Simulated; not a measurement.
# O on Al(111): change of the work function, part 3 of 4

Aim: the work function of Al(111) at several coverages of O (fcc site), and the dipole that each adsorbate carries.

Plane-wave DFT, PBE, built-in PAW (set soft_1); PAW set soft_1.

So far, work function, upper face (eV): step 2 (the clean slab) 4.02; step 3 (37 atoms, coverage 0.111 ML, cell 3x3) 3.98.

## (4) The covered slab, k-mesh 6×6×1, coverage 0.25 ML

System of this step: Al16O (O/Al(111)). The cell holds 17 atoms: 16 Al and 1 O. Its edges and angles: a = 5.728 Å, b = 5.728 Å, c = 25.945 Å, α = 90.0°, β = 90.0°, γ = 60.0°. Vacuum lies along c.

Another coverage, to see how the dipoles act on each other as their distance changes.

Contents of input.yaml:

```yaml
crystal:
  lattice:
    - [5.7275649276, 0.0, 0.0]
    - [2.8637824638, 4.9602167292, 0.0]
    - [0.0, 0.0, 25.9445657468]
  atoms:
    - { symbol: Al, position: [0.0, 0.0, 0.3468934531] }
    - { symbol: Al, position: [0.1666666667, 0.1666666667, 0.4370190159] }
    - { symbol: Al, position: [0.3333333333, 0.3333333333, 0.5250995905] }
    - { symbol: Al, position: [0.0, 0.0, 0.6150259941] }
    - { symbol: Al, position: [0.0, 0.5, 0.3468934531] }
    - { symbol: Al, position: [0.1666666667, 0.6666666667, 0.4370190159] }
    - { symbol: Al, position: [0.3333333333, 0.8333333333, 0.5250995905] }
    - { symbol: Al, position: [0.0, 0.5, 0.6150259941] }
    - { symbol: Al, position: [0.5, 0.0, 0.3468934531] }
    - { symbol: Al, position: [0.6666666667, 0.1666666667, 0.4370190159] }
    - { symbol: Al, position: [0.8333333333, 0.3333333333, 0.5250995905] }
    - { symbol: Al, position: [0.5, 0.0, 0.6150259941] }
    - { symbol: Al, position: [0.5, 0.5, 0.3468934531] }
    - { symbol: Al, position: [0.6666666667, 0.6666666667, 0.4370190159] }
    - { symbol: Al, position: [0.8333333333, 0.8333333333, 0.5250995905] }
    - { symbol: Al, position: [0.5, 0.5, 0.6150259941] }
    - { symbol: O, position: [0.1666666667, 0.1666666667, 0.6531065469] }
kpoints:
  mp_grid: { grid: [6, 6, 1] }
hamiltonian:
  xc: pbe
  pseudopotentials: { kind: paw, paw: { folder: soft_1 } }
scf:
  occupations: { method: fermi_dirac, width: 0.1 }
  convergence: { dr2_threshold: 1.0e-08 }
efield:
  axis: 3
  dipole_correction: true
  ramp_position: 0.97
  ramp_width: 0.06
relax:
  f_tol: 0.02
  max_steps: 60
  constraints: [{ sites: [0, 1, 4, 5, 8, 9, 12, 13] }]
output:
  dos: { projected: true, e_range: [-8, 4] }
  write_potential: true
  write_density: true
  volumetric_format: npy
  elf: true
```

Started as:

```sh
dft run input.yaml --threads 2 --pin off --max-ram 4096MiB --backend cpu --events-out ev --progress --plain --runs-dir out
```

Numbers of over 12 decimals in the logs are rounded to 6 here.

Log:

```text
[...]
Crystal: 17 atoms, lattice volume = 737.084 Å³
Basis set: ecut = 420 eV, 14523 PW (Γ), exchange–correlation on 80×80×360 points (8 copies of the dense FFT grid, shifted against one another)
Bands: 44, of which v1, the nominal top of the filled ones, is band 27 counted from 1 (26 counted from 0)
Symmetry: 6 space group operations
[...]
k-points: 7 of 36 (time reversal used)
[...]
SCF iter   1: F=—  HF=-9170.187239 eV  |F-HF|=—  |Δ(HF+E_count)|=         —  Δρ=3.30e-2  dr2=2.14e1  ethr=3.10e-3  p=-0.000 e·Å  D=-1.78e-8 V/Å  ΔV_dip=0.00 eV  dr2_dipole=8.03e-1  V_vac-E_F(+/−)=6.58/6.58 eV  ⟨swp⟩=9.6  Hψ=1941  notcnv=0  defer=3
[...]
SCF iter  10: F=-9166.214930 eV  HF=-9166.214930 eV  |F-HF|=2.10e-8  |Δ(HF+E_count)|=   4.70e-8  Δρ=3.78e-7  dr2=2.80e-9  ethr=1.85e-11  p=-0.043 e·Å  D=-1.04e-2 V/Å  ΔV_dip=0.27 eV  dr2_dipole=5.39e-11  V_vac-E_F(+/−)=4.24/3.97 eV  ⟨swp⟩=32.3  Hψ=2767  notcnv=0
SCF 1 converged in 10 iterations: F = -9166.214930 eV  dr2 = 2.80e-9
[...]
relax step   1: F+E_penalty+E_count = -9166.21492966 eV  Δ(F+E_penalty+E_count) = +0.000e0 eV  max|allowed force component| = 1.331e0 eV/Å  Δτ_max = 0.0000 Å  (10 SCF iters, accepted)
[...]
SCF iter   8: F=-9166.339127 eV  HF=-9166.339127 eV  |F-HF|=4.79e-9  |Δ(HF+E_count)|=   5.90e-8  Δρ=2.06e-7  dr2=7.97e-10  ethr=1.85e-11  p=-0.027 e·Å  D=-6.66e-3 V/Å  ΔV_dip=0.17 eV  dr2_dipole=3.11e-10  V_vac-E_F(+/−)=4.12/3.95 eV  ⟨swp⟩=20.9  Hψ=2253  notcnv=0
SCF 2 converged in 8 iterations: F = -9166.339127 eV  dr2 = 7.97e-10
[...]
relax step   2: F+E_penalty+E_count = -9166.33912729 eV  Δ(F+E_penalty+E_count) = -1.242e-1 eV  max|allowed force component| = 8.671e-1 eV/Å  Δτ_max = 0.1763 Å  (8 SCF iters, accepted)
SCF iter   1: F=—  HF=-9166.403770 eV  |F-HF|=—  |Δ(HF+E_count)|=         —  Δρ=1.97e-3  dr2=4.60e-2  ethr=2.34e-4  p=-0.027 e·Å  D=-6.66e-3 V/Å  ΔV_dip=0.17 eV  dr2_dipole=8.44e-3  V_vac-E_F(+/−)=4.12/3.94 eV  ⟨swp⟩=3.1  Hψ=866  notcnv=0  defer=10
[...]
SCF iter   8: F=-9166.390571 eV  HF=-9166.390571 eV  |F-HF|=2.77e-9  |Δ(HF+E_count)|=   2.94e-8  Δρ=1.73e-7  dr2=5.04e-10  ethr=1.85e-11  p=-0.005 e·Å  D=-1.22e-3 V/Å  ΔV_dip=0.03 eV  dr2_dipole=6.17e-11  V_vac-E_F(+/−)=3.98/3.95 eV  ⟨swp⟩=19.9  Hψ=2174  notcnv=0
SCF 3 converged in 8 iterations: F = -9166.390571 eV  dr2 = 5.04e-10
relax step   3: F+E_penalty+E_count = -9166.39057110 eV  Δ(F+E_penalty+E_count) = -5.144e-2 eV  max|allowed force component| = 2.203e-1 eV/Å  Δτ_max = 0.0754 Å  (8 SCF iters, accepted)
[...]
relax step   4: F+E_penalty+E_count = -9166.39502480 eV  Δ(F+E_penalty+E_count) = -4.454e-3 eV  max|allowed force component| = 2.790e-2 eV/Å  Δτ_max = 0.0293 Å  (6 SCF iters, accepted)
SCF iter   1: F=—  HF=-9166.395547 eV  |F-HF|=—  |Δ(HF+E_count)|=         —  Δρ=1.42e-4  dr2=7.56e-4  ethr=1.38e-5  p=0.003 e·Å  D=6.27e-4 V/Å  ΔV_dip=-0.02 eV  dr2_dipole=2.14e-6  V_vac-E_F(+/−)=3.95/3.96 eV  ⟨swp⟩=2.0  Hψ=692  notcnv=0  defer=9
[...]
SCF iter   6: F=-9166.395417 eV  HF=-9166.395417 eV  |F-HF|=5.48e-9  |Δ(HF+E_count)|=   2.59e-8  Δρ=2.70e-7  dr2=8.65e-10  ethr=1.85e-11  p=0.002 e·Å  D=5.16e-4 V/Å  ΔV_dip=-0.01 eV  dr2_dipole=9.83e-13  V_vac-E_F(+/−)=3.94/3.96 eV  ⟨swp⟩=11.9  Hψ=2014  notcnv=0
SCF 5 converged in 6 iterations: F = -9166.395417 eV  dr2 = 8.65e-10
relax step   5: F+E_penalty+E_count = -9166.39541667 eV  Δ(F+E_penalty+E_count) = -3.919e-4 eV  max|allowed force component| = 3.651e-3 eV/Å  Δτ_max = 0.0095 Å  (6 SCF iters, accepted)
[...]
WARN: The input density's exchange-correlation potential varies sharply where the density is thin. Do not read a vacuum level from v_tot or v_xc, or from such a field of the output density. On a cell that repeats whose density bears no net charge and no dipole along the vacuum's axis use v_es (v_loc + v_h of the components); under efield.dipole_correction with no amplitude use v_es + v_field, which holds any external [...]
SCF converged after 6 iterations
Free energy (F): -9166.395417 eV
[...]
Internal energy: -9166.143294 eV  (E = F + TS)
E sigma→0 (E₀):  -9166.269355 eV
Entropy (-TS):   -0.252123 eV (-14.831 meV/atom)
Fermi energy:    0.480445 eV
Dipole field:    D = 0.000515 V/Å  (p = 0.002098 e·Å, saw-weighted, corrected)
Work function:   Φ+ = 3.9446 eV   Φ− = 3.9580 eV
[...]
--- Forces (eV/Å), atoms counted from 1 ---
  atom   1  Al    -0.03688667    -0.02129653     0.04755742
  atom   2  Al     0.00000000     0.00000000    -0.11670643
  atom   3  Al     0.00243113     0.00140361    -0.00114861
  atom   4  Al    -0.00209601    -0.00121013     0.00089195
  atom   5  Al    -0.00000000     0.04259306     0.04755742
  atom   6  Al     0.02284561    -0.01318992    -0.01767915
  atom   7  Al    -0.00000000    -0.00280723    -0.00114861
  atom   8  Al     0.00000000     0.00242027     0.00089195
  atom   9  Al     0.03688667    -0.02129653     0.04755742
  atom  10  Al     0.00000000     0.02637984    -0.01767915
  atom  11  Al    -0.00243113     0.00140361    -0.00114861
  atom  12  Al     0.00209601    -0.00121013     0.00089195
  atom  13  Al    -0.00000000     0.00000000     0.02813242
  atom  14  Al    -0.02284561    -0.01318992    -0.01767915
  atom  15  Al     0.00000000     0.00000000    -0.00365058
  atom  16  Al    -0.00000000     0.00000000     0.00078189
  atom  17  O      0.00000000     0.00000000     0.00259162
  max |Σ_I F_I| component: 1.38e-5 eV/Å
--- Band table (eV; the first three rows and the last of 7) ---
  k-point 0: bands = [... 23 lower, -1.7420, -1.1146, -1.1146, -0.4084, 0.2441, 0.4429, 0.4965, 0.4965, ... 13 higher]
  k-point 1: bands = [... 23 lower, -1.2993, -0.7344, -0.6967, -0.2542, 0.3812, 0.3998, 0.4554, 0.8095, ... 13 higher]
  k-point 2: bands = [... 23 lower, -0.4975, -0.2246, 0.0203, 0.4424, 0.8258, 0.8995, 0.9583, 1.4357, ... 13 higher]
  k-point 6: bands = [... 23 lower, -0.8208, -0.5737, 0.0016, 1.0506, 1.1819, 1.6665, 1.8131, 2.1716, ... 13 higher]
--- Relaxed structure (5 steps of the walk, 5 accepted, 0 SCFs on fresh bases) ---
  F+E_penalty+E_count = -9166.39541667 eV   max|allowed force component| = 3.651e-3 eV/Å
  atoms:
[...]
- { symbol: Al, position: [0.166667, 0.166667, 0.437019] }
    - { symbol: Al, position: [0.331438, 0.331438, 0.524653] }
    - { symbol: Al, position: [-0.0050869, -0.0050869, 0.616783] }
    - { symbol: Al, position: [2.7755575615628914e-17, 0.500000, 0.346893] }
    - { symbol: Al, position: [0.166667, 0.666667, 0.437019] }
    - { symbol: Al, position: [0.331438, 0.837123, 0.524653] }
    - { symbol: Al, position: [-0.0050869, 0.510174, 0.616783] }
    - { symbol: Al, position: [0.500000, -1.7959490104491818e-17, 0.346893] }
    - { symbol: Al, position: [0.666667, 0.166667, 0.437019] }
    - { symbol: Al, position: [0.837123, 0.331438, 0.524653] }
    - { symbol: Al, position: [0.510174, -0.0050869, 0.616783] }
    - { symbol: Al, position: [0.5, 0.500000, 0.346893] }
    - { symbol: Al, position: [0.666667, 0.666667, 0.437019] }
    - { symbol: Al, position: [0.833333, 0.833333, 0.524440] }
    - { symbol: Al, position: [0.5, 0.500000, 0.609012] }
    - { symbol: O, position: [0.166667, 0.166667, 0.645941] }
```

It took 41 s on 2 threads of Arm Neoverse V2, shared host; peak memory 0.8 GiB.

The steps of the relaxation:

```tsv
step	energy less that of the first step (eV)	largest force component (eV/Å)
1	0.0000	1.3310
2	-0.1242	0.8671
3	-0.1756	0.2203
4	-0.1801	0.0279
5	-0.1805	0.0037
```

The run keeps the 6 symmetry operations that it works with, so distortions that break them were not tested.

The atoms that moved most (Å):

```tsv
atom	dx	dy	dz	length
O17	0.000	0.000	-0.186	0.186
Al16	0.000	0.000	-0.156	0.156
Al4	-0.044	-0.025	0.046	0.068
Al12	0.044	-0.025	0.046	0.068
Al8	0.000	0.050	0.046	0.068
Al11	0.016	-0.009	-0.012	0.022
Al3	-0.016	-0.009	-0.012	0.022
Al7	0.000	0.019	-0.012	0.022
```

The relaxed structure:

```xyz
17
Lattice="5.7276 0.0000 0.0000 2.8638 4.9602 0.0000 0.0000 0.0000 25.9446" Properties=species:S:1:pos:R:3
Al    0.0000    0.0000    9.0000
Al    1.4319    0.8267   11.3383
Al    2.8475    1.6440   13.6119
Al   -0.0437   -0.0252   16.0022
Al    1.4319    2.4801    9.0000
Al    2.8638    3.3068   11.3383
Al    4.2957    4.1523   13.6119
Al    1.4319    2.5306   16.0022
Al    2.8638    0.0000    9.0000
Al    4.2957    0.8267   11.3383
Al    5.7438    1.6440   13.6119
Al    2.9075   -0.0252   16.0022
Al    4.2957    2.4801    9.0000
Al    5.7276    3.3068   11.3383
Al    7.1595    4.1335   13.6064
Al    4.2957    2.4801   15.8005
O     1.4319    0.8267   16.7587
```

This step gave:

```yaml
energy_at_zero_smearing: -9166.2694 eV
work_function_upper_face: 3.945 eV
dipole_along_the_normal: 0.002098 e·Å
```

The density of states has structure finer than the step of the table below, so its rows give means over 0.25 eV, whole bins alone (the curve runs from -8 to 1.98 eV). Peaks (eV: height): -5.560: 19.7, -4.420: 18.5, -3.190: 13.7, -2.860: 14.0, 0.960: 23.2, 1.230: 21.8, 1.440: 13.6.

The density of states by energy, zero at the Fermi level; means over each step:

```tsv
energy (eV)	density of states (states/eV a cell)
-7.75	5.16
-7.50	3.79
-7.25	7.63
-7.00	5.62
-6.75	3.39
-6.50	3.94
-6.25	6.71
-6.00	4.38
-5.75	3.28
-5.50	7.55
-5.25	8.52
-5.00	1.60
-4.75	6.02
-4.50	8.52
-4.25	5.45
-4.00	2.68
-3.75	6.18
-3.50	4.48
-3.25	5.88
-3.00	6.90
-2.75	6.96
-2.50	7.27
-2.25	6.31
-2.00	7.23
-1.75	4.07
-1.50	6.05
-1.25	7.01
-1.00	7.30
-0.75	4.96
-0.50	5.73
-0.25	5.10
0.00	7.90
0.25	6.42
0.50	8.14
0.75	7.24
1.00	9.85
1.25	7.84
1.50	7.44
1.75	4.40
```

Projected DOS per atom over height of the atomic layer and energy from the Fermi level. Layers: Al4 Al4 Al4 Al4 O from below.

Ten even steps from '0' (0.05 states/eV) to '9' (1.76 states/eV), each cell a mean:
```
11110
22220
32220
21120
22210
11110
22210
21110
11110
22120
22211
21111
11111
11002
22214
10004
11119
11104
11105
00007
01119
11113
```
Columns: height of the atomic layer (Å) from 9 to 16.8 (not evenly spaced); rows upwards: energy from the Fermi level (eV) from -7.96 to 1.95.

ELF in the ca plane at fractional y = 0.167, with atoms of Al and O within 0.2 Å of it. It is the smooth field of the valence electrons, not physical close to the nuclei.

Ten even steps from '0' (0.00) to '9' (0.84), each cell a mean:
```
88765556766565567776423332100000000000000000
88765566766666567777654321000000000000000000
88866666556667666556788742100000000000000000
77766673114777764334789864200000000000000000
67666761322777653223689875210000000000000000
67766662113777654224689874210000000000000000
78766675335777765445789863100000000000000000
88766566666666666667766531000000000000000000
88765556666565557776533321000000000000000000
88766566666666667764335653200000000000000000
78766675335767776532268997520000000000000000
67766662113777765321378799741000000000000000
66666761422777765311388589741000000000000000
77766673114777776421379999631000000000000000
88766666556666777643247876310000000000000000
```
Columns run along c (16.0 Å, from fractional 0.32 to 0.94 of the cell), rows up along a (5.7 Å). Atoms in or near the plane, at fractional coordinates: Al at (0.44, 0.17), Al at (0.44, 0.67), O at (0.65, 0.17).

Electrostatic potential energy in the ca plane at fractional y = 0.167, with atoms of Al and O within 0.2 Å of it. With pseudopotentials it is smooth inside the atoms' cores, unlike the true potential.

Values in eV, 8 rows by 16 columns, each cell a mean:
```
 -9  -6   0  -1  -2 -13  -2  -9  -5   3   4   4   4   4   4   4
 -3  -2  -6 -10  -2  -5   0  -4  -1   3   4   4   4   4   4   4
  2   1  -8  -3  -3   1   2   1   2   4   4   4   4   4   4   4
 -3  -2  -7 -11  -2  -4   1  -3  -1   3   4   4   4   4   4   4
 -9  -6   0  -1  -2 -13  -2  -9  -5   3   4   4   4   4   4   4
 -3  -2  -7 -11  -2  -5   0  -3  -8   3   5   5   4   4   4   4
  1   1  -8  -4  -3   1   2  -1 -16  -2   5   5   4   4   4   4
 -2  -2  -7 -11  -2  -4   0  -3  -9   3   5   5   4   4   4   4
```
Columns run along c (16.0 Å, from fractional 0.32 to 0.94 of the cell; values clipped at the 3rd and 97th percentile), rows up along a (5.7 Å). Atoms in or near the plane, at fractional coordinates: Al at (0.44, 0.17), Al at (0.44, 0.67), O at (0.65, 0.17).

Valence density in the ca plane at fractional y = 0.167, with atoms of Al and O within 0.2 Å of it. It is the smooth field of the valence electrons, not physical close to the nuclei.

Values in e/Å³, 8 rows by 16 columns, each cell a mean:
```
0.2 0.2 0.2 0.2 0.2 0.2 0.2 0.2 0.2 0.0 0.0 0.0 0.0 0.0 0.0 0.0
0.2 0.2 0.2 0.2 0.2 0.2 0.2 0.2 0.1 0.0 0.0 0.0 0.0 0.0 0.0 0.0
0.2 0.2 0.2 0.1 0.2 0.2 0.1 0.2 0.1 0.0 0.0 0.0 0.0 0.0 0.0 0.0
0.2 0.2 0.2 0.2 0.2 0.2 0.2 0.2 0.1 0.0 0.0 0.0 0.0 0.0 0.0 0.0
0.2 0.2 0.2 0.2 0.2 0.2 0.2 0.2 0.2 0.0 0.0 0.0 0.0 0.0 0.0 0.0
0.2 0.2 0.2 0.2 0.2 0.2 0.2 0.3 1.2 0.2 0.0 0.0 0.0 0.0 0.0 0.0
0.2 0.2 0.2 0.1 0.2 0.2 0.1 0.5 5.1 0.8 0.0 0.0 0.0 0.0 0.0 0.0
0.2 0.2 0.2 0.2 0.2 0.2 0.1 0.3 1.4 0.3 0.0 0.0 0.0 0.0 0.0 0.0
```
Columns run along c (16.0 Å, from fractional 0.32 to 0.94 of the cell), rows up along a (5.7 Å). Atoms in or near the plane, at fractional coordinates: Al at (0.44, 0.17), Al at (0.44, 0.67), O at (0.65, 0.17).

The relaxation took 5 steps and lowered the energy by 0.18 eV; the largest force on the free atoms ends at 0.0037 eV/Å.

By hand: a sheet of dipoles makes a step −p/(ε₀A) in the electron's potential. With e/ε₀ = 180.95 V·Å, p = 0.002098 e·Å and A = 28.41 Å², that is −180.95 × (0.002098) / 28.41 = -0.013 eV, and the two vacuum levels of the run differ by -0.013 eV.

The covered face has 3.94 eV, -0.08 eV against the clean one; the bare back face has moved by -0.06 eV, a measure of how thin the slab is.

## (5) The covered slab, k-mesh 6×6×1, coverage 0.5 ML

System of this step: Al8O (O/Al(111)). The cell holds 18 atoms: 16 Al and 2 O. Cell: a = 5.728 Å, b = 5.728 Å, c = 25.945 Å, α = 90.0°, β = 90.0°, γ = 60.0°. Vacuum lies along c.

Another coverage, to see how the dipoles act on each other as their distance changes.

Changes to input.yaml since step 4:

```diff
@@ -23,2 +23,3 @@
     - { symbol: O, position: [0.1666666667, 0.1666666667, 0.6531065469] }
+    - { symbol: O, position: [0.6666666667, 0.1666666667, 0.6531065469] }
 kpoints:
```

Log:

```text
[...]
Crystal: 18 atoms, lattice volume = 737.084 Å³
Basis set: ecut = 420 eV, 14523 PW (Γ), exchange–correlation on 80×80×360 points (8 copies of the dense FFT grid, shifted against one another)
Bands: 48, of which v1, the nominal top of the filled ones, is band 30 counted from 1 (29 counted from 0)
Symmetry: 4 space group operations
[...]
- { symbol: Al, position: [0.5, 0.5, 0.3468934531] }
    - { symbol: Al, position: [0.666667, 0.6666666667, 0.4370190159] }
    - { symbol: Al, position: [0.829883, 0.840234, 0.523503] }
    - { symbol: Al, position: [0.500560, 0.498881, 0.609283] }
    - { symbol: O, position: [0.166299, 0.167403, 0.642612] }
    - { symbol: O, position: [0.666299, 0.167403, 0.642612] }
[key lines of the parts left out:]
SCF converged after 6 iterations
Free energy (F): -9735.976968 eV
Fermi energy:    0.611005 eV
Dipole field:    D = -0.008456 V/Å  (p = -0.034444 e·Å, saw-weighted, corrected)
Work function:   Φ+ = 4.0294 eV   Φ− = 3.8100 eV
```

The job ended after 96 s (2 threads; peak memory 0.98 GiB).

[end of part 3 of 4]

[Logs are printed without paths, hosts, clocks, repeated set-up lines and the standing remarks that a program may print on its own settings, such as how far it seeks lower states.]

[Hosts, paths, dates, database ids (printed as entryN), source tags and the programs' standing remarks are cut or masked in the printed files.]

[Maps of the electrostatic potential energy from the program leave out the sawtooth potential of an applied field or a dipole correction, so their vacuum need not be flat; planar profiles and work functions include it.]

[The density of states shown here was stored with 400 of the rows of the run's finer table, so its peaks can read low, often by over a quarter, or be missed, and its means over a window can be off by a tenth or more.]
